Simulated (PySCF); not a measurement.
Gas-phase reaction: 4 GeH3Cl = GeCl2 + 3 GeH4 + 2 Cl

Method: PySCF energies plus ideal-gas RRHO corrections (1 bar). † marks an energy on the PBE0/def2-TZVP geometry and frequencies. CCSD(T) freezes the core. Open shells (unrestricted): Cl (multiplicity 2, electronic degeneracy 6); the rest are closed-shell singlets. Spin-orbit splitting is ignored; it lowers the true energy and changes the entropy of Cl. Ge: all electrons, no relativistic terms. CCSD(T) isn't extrapolated to the basis-set limit; its ΔH°(298 K) is 524.3 kJ in def2-SVP and 577.9 kJ in def2-TZVPP. The harmonic model lacks anharmonicity and excited electronic states, which grow with temperature; levels with a mode under 35 cm⁻¹ are left out.

| level | ΔE electronic, kJ | ΔH°(298 K), kJ | ΔS°(298 K), J/K | ΔG°(1400 K), kJ |
|---|---|---|---|---|
| CCSD(T)/def2-SVP† | 533 | 524 | 228 | 205 |
| CCSD(T)/def2-TZVPP† | 587 | 578 | 228 | 259 |
| HF/def2-TZVP† | 470 | 461 | 228 | 142 |
| M06-2X/def2-TZVP† | 628 | 620 | 228 | 300 |
| PBE0/def2-QZVP† | 594 | 586 | 228 | 266 |
| PBE0/def2-SVP† | 582 | 574 | 228 | 255 |
| r2SCAN/def2-TZVP† | 601 | 592 | 228 | 273 |
ΔH° is lowest at HF/def2-TZVP† and highest at M06-2X/def2-TZVP†. No reference value is set beside these.
